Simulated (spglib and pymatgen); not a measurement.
## ZnNi$_{3}$ in Pm-3m

Space group Pm-3m (No. 221); a = b = c = 3.531 Å, α = β = γ = 90.00°

| atom | site | symmetry | x | y | z |
|---|---|---|---|---|---|
| Zn | 1a | m-3m | 0.0000 | 0.0000 | 0.0000 |
| Ni | 3c | 4/mm.m | 0.0000 | 0.5000 | 0.5000 |

Task: List all atoms of the conventional cell.

Result: 4 atoms, in fractional coordinates:

| atom | x | y | z |
|---|---|---|---|
| Zn | 0.0000 | 0.0000 | 0.0000 |
| Ni | 0.0000 | 0.5000 | 0.5000 |
| Ni | 0.5000 | 0.0000 | 0.5000 |
| Ni | 0.5000 | 0.5000 | 0.0000 |

Coordinates from mp-971758 of the Materials Project (computed, not measured). Analysis: spglib and pymatgen, 0.01 Å.
